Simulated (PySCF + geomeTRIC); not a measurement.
[Zr(OH)2(N(CH3)2)2] (charge 0, multiplicity 1), PySCF + geomeTRIC with BP86-D3(BJ)/def2-SVP. The calculation was stopped at its time limit.

```python
import json, numpy as np
from pyscf import gto, dft
from fastk import lowrank_exchange
atoms = """
Zr    -0.369499    -0.141127    -0.200031
O      0.633428     1.469646    -0.007851
H      1.302145     1.651812    -0.680837
O      0.155819    -1.306969     1.214784
H      0.824085    -0.944780     1.812823
N     -2.379858     0.121124    -0.172294
C     -2.671659     1.405477     0.454445
C     -2.985703    -0.945645     0.616508
H     -3.761571     1.580960     0.491977
H     -2.290488     1.459908     1.501152
H     -2.216062     2.211193    -0.136070
H     -2.653651    -0.927110     1.679247
H     -4.086145    -0.851380     0.614440
H     -2.725544    -1.920504     0.181684
N      0.176494    -0.954957    -1.981817
C     -0.739852    -2.049921    -2.276152
C      1.529884    -1.486747    -1.834635
H     -0.453819    -2.548628    -3.218203
H     -0.737448    -2.827696    -1.476476
H     -1.754720    -1.648145    -2.394613
H      1.594851    -2.258794    -1.034092
H      1.861194    -1.960426    -2.775641
H      2.227371    -0.668252    -1.605431
"""
def scf(charge, spin, dm0=None):
    mol = gto.M(atom=atoms, basis='def2-svp', ecp={'Zr': 'def2-svp'}, charge=charge, spin=spin, verbose=3, max_memory=10080)
    mf = dft.KS(mol, xc='bp86').density_fit(auxbasis="def2-universal-jkfit")
    mf.disp = 'd3bj'
    mf.grids.level = 3
    mf.conv_tol = 1e-8
    mf.max_cycle = 120
    mf.level_shift = 0.25
    mf.kernel(dm0)
    if not mf.converged:
        mf = mf.newton().run(mf.mo_coeff, mf.mo_occ).undo_soscf()
    return mf
mf = scf(0, 0)
from pyscf.geomopt.geometric_solver import kernel as optimize
path = []
done, mol = optimize(mf, maxsteps=120, assert_convergence=False, callback=lambda env: path.append((env["energy"], bool(env["g_scanner"].converged))))
res = dict(converged=bool(done and path[-1][1]), energy=path[-1][0], path=[e for e, c in path], xyz=mol.atom_coords(unit="Angstrom").tolist(), nao=mol.nao)
json.dump(res, open("result.json", "w"))
```

The last lines of the output:

```
Step   24 : Displace = 2.504e-02/4.830e-02 (rms/max) Trust = 3.000e-01 (=) Grad = 9.391e-04/2.723e-03 (rms/max) E (change) = -467.8269567339 (-5.759e-05) Quality = 0.947
Step   25 : Displace = 1.698e-02/3.147e-02 (rms/max) Trust = 3.000e-01 (=) Grad = 6.461e-04/1.464e-03 (rms/max) E (change) = -467.8270021161 (-4.538e-05) Quality = 1.043
Step   26 : Displace = 1.358e-02/2.394e-02 (rms/max) Trust = 3.000e-01 (=) Grad = 6.947e-04/1.298e-03 (rms/max) E (change) = -467.8270420306 (-3.991e-05) Quality = 1.088
Step   27 : Displace = 2.470e-02/4.301e-02 (rms/max) Trust = 3.000e-01 (=) Grad = 9.631e-04/2.203e-03 (rms/max) E (change) = -467.8270842153 (-4.218e-05) Quality = 0.827
Step   28 : Displace = 3.258e-02/5.407e-02 (rms/max) Trust = 3.000e-01 (=) Grad = 1.042e-03/2.339e-03 (rms/max) E (change) = -467.8271345353 (-5.032e-05) Quality = 0.846
Step   29 : Displace = 3.814e-02/6.303e-02 (rms/max) Trust = 3.000e-01 (=) Grad = 8.468e-04/2.134e-03 (rms/max) E (change) = -467.8271932303 (-5.870e-05) Quality = 0.973
Step   30 : Displace = 3.869e-02/5.921e-02 (rms/max) Trust = 3.000e-01 (=) Grad = 6.619e-04/1.459e-03 (rms/max) E (change) = -467.8272478694 (-5.464e-05) Quality = 0.898
Step   31 : Displace = 2.940e-02/5.047e-02 (rms/max) Trust = 3.000e-01 (=) Grad = 6.527e-04/1.562e-03 (rms/max) E (change) = -467.8272933017 (-4.543e-05) Quality = 1.030
Step   32 : Displace = 4.177e-02/7.342e-02 (rms/max) Trust = 3.000e-01 (=) Grad = 6.797e-04/1.466e-03 (rms/max) E (change) = -467.8273476030 (-5.430e-05) Quality = 0.856
Step   33 : Displace = 3.367e-02/5.943e-02 (rms/max) Trust = 3.000e-01 (=) Grad = 6.551e-04/1.744e-03 (rms/max) E (change) = -467.8273782749 (-3.067e-05) Quality = 0.652
Step   34 : Displace = 1.932e-02/3.307e-02 (rms/max) Trust = 3.000e-01 (=) Grad = 4.794e-04/9.828e-04 (rms/max) E (change) = -467.8273979549 (-1.968e-05) Quality = 0.628
Step   35 : Displace = 1.198e-02/1.984e-02 (rms/max) Trust = 3.000e-01 (=) Grad = 5.147e-04/1.041e-03 (rms/max) E (change) = -467.8274124887 (-1.453e-05) Quality = 0.655
Step   36 : Displace = 9.805e-03/1.785e-02 (rms/max) Trust = 3.000e-01 (=) Grad = 5.620e-04/1.034e-03 (rms/max) E (change) = -467.8274335857 (-2.110e-05) Quality = 1.064
Step   37 : Displace = 1.159e-02/2.229e-02 (rms/max) Trust = 3.000e-01 (=) Grad = 5.924e-04/1.118e-03 (rms/max) E (change) = -467.8274540866 (-2.050e-05) Quality = 0.909
```
